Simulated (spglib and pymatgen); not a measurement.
# Y(SiNi)₂ structure problem

```cif
data_Ni4Si4Y2
_chemical_formula_sum 'Y2 Si4 Ni4'
_space_group_name_H-M_alt 'I4/mmm'
_space_group_IT_number 139
_space_group_name_Hall '-I 4 2'
_cell_length_a 3.94523
_cell_length_b 3.94523
_cell_length_c 9.49837
_cell_angle_alpha 90.000
_cell_angle_beta 90.000
_cell_angle_gamma 90.000
loop_
_atom_site_label
_atom_site_type_symbol
_atom_site_symmetry_multiplicity
_atom_site_Wyckoff_symbol
_atom_site_fract_x
_atom_site_fract_y
_atom_site_fract_z
_atom_site_occupancy
Y1 Y 2 a 0.00000 0.00000 0.00000 1
Si1 Si 4 e 0.00000 0.00000 0.37224 1
Ni1 Ni 4 d 0.00000 0.50000 0.25000 1
```

Compute the powder pattern for Cu Kα radiation (λ = 1.54184 Å).

Simulated powder pattern, Cu Kα, λ = 1.54184 Å (kinematic, ideal powder, no thermal factors, no anomalous dispersion; the 30 strongest lines at most, above 1 %, up to 2θ = 90°):

```csv
2θ (°),d (Å),I/Imax (%),hkl
18.68,4.749,5.8,(002)
24.43,3.643,15,(101)
36.38,2.469,40,(103)
37.39,2.405,100,(112)
37.89,2.375,14,(004)
46.01,1.973,44,(200)
50.07,1.822,1.4,(202)
50.47,1.808,7.7,(114)
52.77,1.735,4.0,(211)
53.54,1.712,12,(105)
60.03,1.541,18,(213)
61.07,1.517,13,(204)
67.10,1.395,13,(220)
68.10,1.377,17,(116)
73.21,1.293,9.1,(215)
78.81,1.214,4.1,(303)
79.42,1.207,20,(312)
79.73,1.203,5.4,(224)
80.98,1.187,3.9,(008)
88.54,1.104,2.5,(314)
```

Coordinates from mp-5176 of the Materials Project (computed, not measured). Worked out with spglib and pymatgen to 0.01 Å.
